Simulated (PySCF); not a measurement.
Gas-phase reaction: 2 Si + 5 H = Si2H5

Method: PySCF energies plus ideal-gas RRHO corrections (1 bar). † marks an energy on the PBE0/def2-TZVP geometry and frequencies; other levels use their own. MP2 freezes the core. 6-31G* has spherical d functions here. Open shells (unrestricted): Si (multiplicity 3), H (multiplicity 2), Si2H5 (multiplicity 2). Spin-orbit splitting is ignored; it lowers the true energy and changes the entropy of Si. B3LYP is the form with VWN-RPA correlation. Si2H5: computed as isolated molecules; such fragments, hydroxides, amides, oligomers or adducts are transient or little studied in the gas. MP2 isn't extrapolated to the basis-set limit.

r2SCAN/def2-TZVP† gives ΔH°(298 K) = -1781 kJ.

### Question
What do ωB97X-V/def2-TZVP†, MP2/def2-SVP†, B3LYP/6-31G* give?

### Answer
ωB97X-V/def2-TZVP†: -1793 kJ; MP2/def2-SVP†: -1616 kJ; B3LYP/6-31G*: -1740 kJ. For scale, ΔH°(298 K) is -1781 kJ at this level, -1767 kJ at ωB97M-V/def2-TZVP†, and runs from -2111 to -1322 kJ over the 20 levels computed.
